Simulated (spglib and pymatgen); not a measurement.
Space group Fm-3m (No. 225); a = b = c = 11.397 Å, α = β = γ = 90.00°

```csv
atom,site,symmetry,x,y,z
K,8c,-43m,0.2500,0.2500,0.2500
K,4b,m-3m,0.5000,0.5000,0.5000
Sc,4a,m-3m,0.0000,0.0000,0.0000
Br,24e,4m.m,0.0000,0.0000,0.2315
```

**Question.** List the strongest reflections for Cu Kα radiation (λ = 1.54184 Å).

**Answer.** Simulated powder pattern, Cu Kα, λ = 1.54184 Å (kinematic, ideal powder, no thermal factors, no anomalous dispersion; the 30 strongest lines at most, above 1 %, up to 2θ = 90°):

```
2θ (°)  d (Å)  I/Imax (%)             hkl
------  -----  ----------  --------------
13.46   6.580         8.9           (111)
15.55   5.698          38           (200)
27.10   3.290         100           (222)
31.40   2.849          93           (400)
34.30   2.615         5.6           (331)
35.22   2.548          16           (420)
41.16   2.193          11     (511)+(333)
45.00   2.015          62           (440)
47.18   1.926         1.9           (531)
47.89   1.899         8.0     (442)+(600)
53.32   1.718          38           (622)
55.89   1.645          20           (444)
57.77   1.596         7.2     (551)+(711)
58.39   1.580         5.3           (640)
62.61   1.484         7.4     (731)+(553)
65.52   1.425         8.6           (800)
67.24   1.392         4.9           (733)
67.81   1.382         3.9     (644)+(820)
71.72   1.316         2.0     (555)+(751)
72.27   1.307          13           (662)
74.46   1.274          22           (840)
76.09   1.251         3.2     (911)+(753)
76.63   1.243         1.1           (842)
80.37   1.195         1.4           (931)
83.02   1.163          16           (844)
84.60   1.145         2.7     (771)+(755)
85.13   1.140         1.9  (860)+(10 0 0)
88.81   1.102          10     (951)+(773)
89.33   1.097         9.0  (10 2 2)+(666)
```

Structure: Materials Project mp-1110923, relaxed with DFT. Worked out with spglib and pymatgen to 0.01 Å.
